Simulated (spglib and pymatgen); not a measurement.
Space group P-62c (No. 190); a = b = 7.161 Å, c = 9.861 Å, α = β = 90.00°, γ = 120.00°

```
atom  site  symmetry       x       y       z
----  ----  --------  ------  ------  ------
Ce      6g       .2.  0.0000  0.3404  0.0000
C       6h       m..  0.3248  0.2916  0.2500
O       6h       m..  0.3198  0.1084  0.2500
O      12i         1  0.3272  0.3821  0.1355
F       4f       3..  0.6667  0.3333  0.0491
F       2a       32.  0.0000  0.0000  0.0000
```

**Question.** Expand the sites to the full conventional cell.

**Answer.** 36 atoms, in fractional coordinates:

```tsv
atom	x	y	z
Ce	0.0000	0.3404	0.0000
Ce	0.0000	0.3404	0.5000
Ce	0.3404	0.0000	0.0000
Ce	0.3404	0.0000	0.5000
Ce	0.6596	0.6596	0.0000
Ce	0.6596	0.6596	0.5000
C	0.0331	0.7083	0.7500
C	0.2917	0.3248	0.7500
C	0.3248	0.2917	0.2500
C	0.6752	0.9669	0.7500
C	0.7083	0.0331	0.2500
C	0.9669	0.6752	0.2500
O	0.1084	0.3198	0.7500
O	0.2114	0.8916	0.7500
O	0.3198	0.1084	0.2500
O	0.6802	0.7886	0.7500
O	0.7886	0.6802	0.2500
O	0.8916	0.2114	0.2500
O	0.0549	0.6728	0.1355
O	0.0549	0.6728	0.3645
O	0.3272	0.3821	0.1355
O	0.3272	0.3821	0.3645
O	0.3821	0.3272	0.6355
O	0.3821	0.3272	0.8645
O	0.6179	0.9451	0.1355
O	0.6179	0.9451	0.3645
O	0.6728	0.0549	0.6355
O	0.6728	0.0549	0.8645
O	0.9451	0.6179	0.6355
O	0.9451	0.6179	0.8645
F	0.3333	0.6667	0.5491
F	0.3333	0.6667	0.9509
F	0.6667	0.3333	0.0491
F	0.6667	0.3333	0.4509
F	0.0000	0.0000	0.0000
F	0.0000	0.0000	0.5000
```

Coordinates from mp-20288 of the Materials Project (computed, not measured). Worked out with spglib and pymatgen to 0.01 Å.
